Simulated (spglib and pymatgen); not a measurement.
```cif
data_Ce2Ge24Pt8
_chemical_formula_sum 'Ce2 Ge24 Pt8'
_space_group_name_H-M_alt 'Im-3'
_space_group_IT_number 204
_space_group_name_Hall '-I 2 2 3'
_cell_length_a 8.63873
_cell_length_b 8.63873
_cell_length_c 8.63873
_cell_angle_alpha 90.000
_cell_angle_beta 90.000
_cell_angle_gamma 90.000
loop_
_atom_site_label
_atom_site_type_symbol
_atom_site_symmetry_multiplicity
_atom_site_Wyckoff_symbol
_atom_site_fract_x
_atom_site_fract_y
_atom_site_fract_z
_atom_site_occupancy
Ce1 Ce 2 a 0.00000 0.00000 0.00000 1
Ge1 Ge 24 g 0.00000 0.15010 0.35419 1
Pt1 Pt 8 c 0.25000 0.25000 0.25000 1
```

Q: Compute the powder pattern for neutron radiation (λ = 1.5401 Å).

A: Simulated powder pattern, neutron, λ = 1.5401 Å (kinematic, ideal powder, no thermal factors, coherent scattering alone; the 30 strongest lines at most, above 1 %, up to 2θ = 90°):

| 2θ (°) | d (Å) | I/Imax (%) | hkl |
|---|---|---|---|
| 14.48 | 6.109 | 4.5 | (110) |
| 20.54 | 4.319 | 7.5 | (200) |
| 25.22 | 3.527 | 1.7 | (211) |
| 29.21 | 3.054 | 15 | (220) |
| 32.75 | 2.732 | 100 | (310)+(301) |
| 35.97 | 2.494 | 6.0 | (222) |
| 38.97 | 2.309 | 34 | (321)+(312) |
| 41.78 | 2.160 | 2.3 | (400) |
| 44.44 | 2.036 | 6.8 | (330)+(411) |
| 46.99 | 1.932 | 66 | (420)+(402) |
| 49.43 | 1.842 | 9.9 | (332) |
| 51.79 | 1.763 | 54 | (422) |
| 54.07 | 1.694 | 68 | (413)+(510) |
| 58.45 | 1.577 | 2.2 | (521)+(512) |
| 62.63 | 1.482 | 13 | (503)+(433) |
| 64.67 | 1.440 | 6.3 | (600)+(442) |
| 66.66 | 1.401 | 2.9 | (532)+(611) |
| 68.63 | 1.366 | 25 | (602)+(620) |
| 70.58 | 1.333 | 7.1 | (541)+(514) |
| 72.50 | 1.302 | 18 | (622) |
| 74.40 | 1.274 | 35 | (631)+(613) |
| 76.28 | 1.247 | 34 | (444) |
| 78.15 | 1.222 | 14 | (534)+(543) |
| 80.00 | 1.198 | 25 | (640)+(604) |
| 81.84 | 1.176 | 6.2 | (633)+(721) |
| 83.68 | 1.154 | 8.2 | (624)+(642) |
| 85.51 | 1.134 | 38 | (703)+(730) |
| 89.16 | 1.097 | 25 | (732)+(651) |

The structure is the DFT-relaxed one (GGA, GGA+U or r2SCAN) of Materials Project entry mp-1190040. Analysis: spglib and pymatgen, 0.01 Å.
